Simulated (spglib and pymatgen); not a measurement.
A powder of Zr3Ti2Si3 is hexagonal.

Simulated powder pattern, Cu Kα, λ = 1.54184 Å (kinematic, ideal powder, no thermal factors, no anomalous dispersion; the 18 strongest lines at most, above 1 %, up to 2θ = 90°):

| 2θ (°) | I/Imax (%) |
|---|---|
| 26.41 | 13 |
| 28.37 | 39 |
| 33.64 | 19 |
| 35.18 | 28 |
| 36.25 | 19 |
| 39.15 | 100 |
| 40.07 | 29 |
| 41.04 | 47 |
| 54.37 | 9.0 |
| 58.70 | 11 |
| 60.44 | 6.1 |
| 62.45 | 18 |
| 63.86 | 23 |
| 65.47 | 20 |
| 75.30 | 6.6 |
| 81.41 | 9.5 |
| 82.68 | 8.4 |
| 84.53 | 6.1 |

Problem. Index the lines and give the lattice centring and cell parameters.

Solution. Centring P, a = b = 7.7943 Å, c = 5.3279 Å, α = β = 90.00°, γ = 120.00°. Lines: 26.41° (2 0 -2 0), 28.37° (1 1 -2 1), 33.64° (0002), 35.18° (2 1 -3 0), 36.25° (1 0 -1 2), 39.15° (2 1 -3 1), 40.07° (3 0 -3 0), 41.04° (1 1 -2 2), 54.37° (4 0 -4 0), 58.70° (2 2 -4 2), 60.44° (3 1 -4 2), 62.45° (3 2 -5 1), 63.86° (2 1 -3 3), 65.47° (4 0 -4 2), 75.30° (3 3 -6 1), 81.41° (5 1 -6 1), 82.68° (3 2 -5 3), 84.53° (3 0 -3 4). The structure behind the pattern has space group P6₃/mcm (No. 193); the lines alone need not fix it.

Coordinates from mp-1215386 of the Materials Project (computed, not measured). By spglib and pymatgen, symprec 0.01 Å.
